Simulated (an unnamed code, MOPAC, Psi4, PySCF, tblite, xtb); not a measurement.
Dimer CH2O ··· Na+ (SMILES C=O and [Na+]) (charge +1), singlet at R = 2.72 Å between the centres of mass, closest contact 2.12 Å (lowest of the rigid-body minima from ten starts at GFN2-xTB). Geometry in Å and degrees:

```
O
C 1 1.1988
H 2 1.1075 1 122.05
H 2 1.1075 3 115.90 1 -179.97
Na 1 2.1200 3 156.13 2 176.54
```

Levels: GFN2-xTB (tblite); SAPT0/jun-cc-pVDZ, all electrons correlated (Psi4); revPBE/def2-TZVP, counterpoise-corrected (Psi4); revPBE-D3(BJ)/def2-TZVP, counterpoise-corrected (Psi4); PBE/def2-TZVP, counterpoise-corrected (Psi4); PBE-D3(BJ)/def2-TZVP, counterpoise-corrected (Psi4); M06-2X/def2-TZVP, counterpoise-corrected (Psi4); RHF/aug-cc-pVTZ, counterpoise-corrected (unnamed code); MP2/aug-cc-pVTZ = unnamed code with MP2 on RHF/aug-cc-pVTZ, frozen orbitals C 1 H 0 Na 1 O 1, counterpoise-corrected; CCSD/aug-cc-pVTZ = unnamed code with CCSD on RHF/aug-cc-pVTZ, frozen orbitals C 1 H 0 Na 1 O 1, counterpoise-corrected; CCSD(T)/aug-cc-pVTZ = CCSD(T) on RHF/aug-cc-pVTZ, frozen orbitals C 1 H 0 Na 1 O 1, counterpoise-corrected (unnamed code); RHF/aug-cc-pVQZ, counterpoise-corrected (unnamed code); MP2/aug-cc-pVQZ = MP2 on RHF/aug-cc-pVQZ, frozen orbitals C 1 H 0 Na 1 O 1, counterpoise-corrected (unnamed code); PM7, restricted, heats of formation (MOPAC); PM3, restricted, heats of formation (MOPAC); GFN1-xTB (xtb); RKS-B3LYP/6-31G* = restricted B3LYP/6-31G*, spherical d, no counterpoise correction (PySCF 2.14.0); RKS-B3LYP/6-311+G** = PySCF with restricted B3LYP/6-311+G**, spherical d, no counterpoise correction; RKS-BP86/6-31G* = restricted BP86/6-31G*, spherical d, no counterpoise correction (PySCF); RKS-B3LYP/LANL2DZ = restricted B3LYP/LANL2DZ, with its core potentials past Ne, no counterpoise correction (PySCF).

Question: What interaction energy does each level give?

Answer: 
| method | E_int / kJ/mol |
|---|---|
| GFN2-xTB | -129.02 |
| RKS-B3LYP/LANL2DZ | -121.67 |
| RKS-B3LYP/6-31G* | -120.10 |
| GFN1-xTB | -119.59 |
| RHF/aug-cc-pVQZ | -114.66 |
| SAPT0/jun-cc-pVDZ | -114.52 |
| RHF/aug-cc-pVTZ | -114.06 |
| RKS-B3LYP/6-311+G** | -108.45 |
| M06-2X/def2-TZVP | -108.36 |
| PM7 | -107.78 |
| RKS-BP86/6-31G* | -106.97 |
| PBE-D3(BJ)/def2-TZVP | -102.09 |
| PBE/def2-TZVP | -99.86 |
| CCSD/aug-cc-pVTZ | -99.76 |
| MP2/aug-cc-pVQZ | -98.69 |
| revPBE-D3(BJ)/def2-TZVP | -97.45 |
| CCSD(T)/aug-cc-pVTZ | -97.32 |
| MP2/aug-cc-pVTZ | -95.92 |
| revPBE/def2-TZVP | -92.59 |
| PM3 | -55.98 |
